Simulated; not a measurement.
HB, SMILES `[BH]` (lower singlet) (charge 0, multiplicity 1). This singlet lies 1.33 eV below the relaxed triplet at the level composite: frozen-core CCSD(T) with HF/cc-pV5Z and the correlation energy extrapolated as X^-3 from cc-pVQZ and cc-pV5Z, plus full CI minus CCSD(T) in cc-pVDZ // B3LYP-D3(BJ)/def2-TZVP.

Cartesian coordinates (Å):
```xyz
2

B      0.6165     0.0000     0.0000
H     -0.6165     0.0000     0.0000
```
Charge 0, spin multiplicity 1.

The restricted HF start is unstable towards unrestricted orbitals.

Task: Give the natural occupations of the active orbitals, the CASSCF energy and the corrected energy for frozen-core fic-MRCISD+Q@CASSCF(4e,5o)/cc-pVTZ // B3LYP-D3(BJ)/def2-TZVP run with an electronic-structure code.

Result: 
The natural occupations is 1.98, 1.85, 0.08, 0.08, 0.02. The CASSCF energy comes out as -25.1855 Ha and the corrected energy comes out as -25.2308 Ha. The weight of the reference comes out as 0.977.
